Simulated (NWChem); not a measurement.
# C2H8Si2; SMILES C1C[SiH2][SiH2]1

```xyz
12

C      0.7467    -0.2374     1.2588
C     -0.7467     0.2374     1.2588
Si    -1.1685    -0.0858    -0.5949
Si     1.1685     0.0858    -0.5949
H      0.7966    -1.3179     1.4441
H      1.3690     0.2509     2.0169
H     -0.7966     1.3179     1.4441
H     -1.3690    -0.2509     2.0169
H     -2.0892     0.8720    -1.2723
H     -1.6843    -1.4660    -0.8297
H      1.6843     1.4660    -0.8297
H      2.0892    -0.8720    -1.2723
```
Atoms are numbered in this order, from 1.

Program: NWChem. Pople sets run with spherical d functions. Coordinates come from a B3LYP/6-31G* (spherical d) optimisation. Level: B3LYP/6-31G* with SMD (1 M gas to 1 M solution), gas-phase geometry. Reactions with the solvent are ignored.

For solvent toluene:

```
Quantity                                     Value
-------------------------------------------  -----
solvation free energy (kcal/mol)              -1.7
cavity-dispersion-structure term (kcal/mol)   -1.2
dipole in solution (D)                        0.84
```

Estimate the same quantities for solvent water.

The solvation free energy (kcal/mol) is 2.6. The cavity-dispersion-structure term (kcal/mol) is 3.3 and the dipole in solution (D) is 0.99.
